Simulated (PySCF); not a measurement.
C4H8Si, SMILES C=C[SiH2]C=C. Atoms are numbered in the order given.

```xyz
13

Si     0.0000     0.0000     0.6639
C     -1.4740     0.4662    -0.3945
C     -2.6437    -0.1825    -0.3446
C      1.4740    -0.4662    -0.3945
C      2.6437     0.1825    -0.3446
H     -0.4190    -1.1453     1.5284
H      0.4190     1.1453     1.5284
H     -1.3775     1.3037    -1.0996
H     -3.4953     0.0972    -0.9771
H     -2.8046    -1.0280     0.3360
H      1.3775    -1.3037    -1.0996
H      3.4953    -0.0972    -0.9771
H      2.8046     1.0280     0.3360
```
Charge 0, spin multiplicity 1.

Geometry optimised at ωB97X-D3(BJ)/def2-SVP. One conformer was computed; it need not be the lowest.

Calculation: PySCF with B3LYP/def2-TZVP.

ESP charges are fitted to the potential on shells at 1.4 to 2.0 van der Waals radii. Atomic charges (e):

```
atom  ESP fit  Mulliken  meta-Löwdin
----  -------  --------  -----------
Si1      0.33      0.35         0.66
C2      -0.20     -0.22        -0.35
C3      -0.38     -0.23        -0.21
C4      -0.20     -0.22        -0.35
C5      -0.38     -0.23        -0.21
H6      -0.08     -0.07        -0.12
H7      -0.08     -0.07        -0.12
H8       0.15      0.11         0.12
H9       0.17      0.11         0.12
H10      0.18      0.12         0.11
H11      0.15      0.11         0.12
H12      0.17      0.11         0.12
H13      0.18      0.12         0.11
```

Computed Mayer and Wiberg (Löwdin basis) orders of the bonds:
| bond | Mayer | Wiberg |
|---|---|---|
| Si1–C2 | 0.97 | 1.11 |
| C2–C3 | 1.91 | 2.22 |
| Si1–C4 | 0.97 | 1.11 |
| C4–C5 | 1.91 | 2.22 |
| Si1–H6 | 0.94 | 0.90 |
| Si1–H7 | 0.94 | 0.90 |
| C2–H8 | 0.93 | 0.84 |
| C3–H9 | 0.96 | 0.90 |
| C3–H10 | 0.96 | 0.89 |
| C4–H11 | 0.93 | 0.84 |
| C5–H12 | 0.96 | 0.90 |
| C5–H13 | 0.96 | 0.89 |
